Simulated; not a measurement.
Si(CCH)2(H)(OH) (C4H4OSi), SMILES O[SiH](C#C)C#C.

Geometry: TPSSh-D3(BJ)/def2-SVP. The structure was generated by enumeration, and PubChem lists no compound with its InChIKey, so it may never have been made. The values are those of a single conformer.

Two levels are set side by side: PBE/def2-SVPD and PBE0/def2-SVPD. Energy differences of separate SCF runs at the same geometry; the states with an electron removed or added have multiplicity 2 and 2. Differences are taken from unrounded values.

```json
[
 {"quantity": "vertical ionisation energy (eV)", "PBE0": "10.20"},
 {"quantity": "vertical singlet–triplet gap (eV)", "PBE0": "4.87"}
]
```

### Question
What does PBE give, and how far is it from PBE0? (The exact figures need the calculation; the answer reports its results.)

### Answer

| quantity | PBE | PBE minus PBE0 |
|---|---|---|
| vertical ionisation energy (eV) | 9.80 | -0.40 |
| vertical singlet–triplet gap (eV) | 4.81 | -0.06 |
